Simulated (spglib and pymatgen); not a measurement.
```yaml
crystal:
  lattice:
    - [-4.45362, 4.45362, 4.45362]
    - [4.45362, -4.45362, 4.45362]
    - [4.45362, 4.45362, -4.45362]
  atoms:
    - { symbol: Y, position: [0.71001, 0.71001, 0.00000] }
    - { symbol: Y, position: [0.28999, 0.28999, 0.00000] }
    - { symbol: Y, position: [0.00000, 0.71001, 0.71001] }
    - { symbol: Y, position: [0.00000, 0.28999, 0.28999] }
    - { symbol: Y, position: [0.71001, 0.00000, 0.71001] }
    - { symbol: Y, position: [0.28999, 0.00000, 0.28999] }
    - { symbol: Ga, position: [0.00000, 0.00000, 0.50000] }
    - { symbol: Ga, position: [0.00000, 0.50000, 0.00000] }
    - { symbol: Ga, position: [0.50000, 0.50000, 0.50000] }
    - { symbol: Ga, position: [0.50000, 0.00000, 0.00000] }
    - { symbol: Ni, position: [0.33612, 0.33612, 0.67224] }
    - { symbol: Ni, position: [0.66388, 0.66388, 0.32776] }
    - { symbol: Ni, position: [0.33612, 0.66388, 0.00000] }
    - { symbol: Ni, position: [0.66388, 0.33612, 0.00000] }
    - { symbol: Ni, position: [0.67224, 0.33612, 0.33612] }
    - { symbol: Ni, position: [0.32776, 0.66388, 0.66388] }
    - { symbol: Ni, position: [0.00000, 0.33612, 0.66388] }
    - { symbol: Ni, position: [0.00000, 0.66388, 0.33612] }
    - { symbol: Ni, position: [0.33612, 0.67224, 0.33612] }
    - { symbol: Ni, position: [0.66388, 0.32776, 0.66388] }
    - { symbol: Ni, position: [0.66388, 0.00000, 0.33612] }
    - { symbol: Ni, position: [0.33612, 0.00000, 0.66388] }
```

**Question.** Give the reciprocal lattice vectors (with 2π) and the volume of the Brillouin zone.

**Answer.** rows in 1/Å:
```
0.0000  0.7054  0.7054
0.7054  0.0000  0.7054
0.7054  0.7054  0.0000
```

Zone volume 0.7020 Å⁻³.

**Question.** How many irreducible k-points remain of a Γ-centred 7×7×7 mesh, with time reversal?

**Answer.** 20 of 343.

The structure is the DFT-relaxed one (GGA, GGA+U or r2SCAN) of Materials Project entry mp-1191954. Worked out with spglib and pymatgen to 0.01 Å.
